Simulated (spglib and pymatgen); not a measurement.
Space group P6₃/mmc (No. 194); a = b = 3.1938 Å, c = 14.4541 Å, α = β = 90.00°, γ = 120.00°

```tsv
atom	site	symmetry	x	y	z
Nb	4f	3m.	0.3333	0.6667	0.0833
In	2d	-6m2	0.6667	0.3333	0.2500
C	2a	-3m.	0.0000	0.0000	0.0000
```

Problem. What layers does a cut along (101) meet, and what is the surface unit cell?

Solution. Surface mesh 3.194 Å × 14.803 Å, angle 96.2°, area 47.00 Å². The stacking repeats (up to a lateral shift) every 2.717 Å. Layers (atoms within 0.1 Å grouped), per mesh:

```
layer  height (Å)  atoms  gap to next (Å)
-----  ----------  -----  ---------------
1            0.00     Nb             0.45
2            0.45     In             0.23
3            0.68      C             0.23
4            0.91     In             0.45
5            1.36     Nb             0.45
6            1.81     Nb             0.23
7            2.04      C             0.23
8            2.26     Nb             0.45
```

Structure: Materials Project mp-19835, relaxed with DFT. By spglib and pymatgen, symprec 0.01 Å.
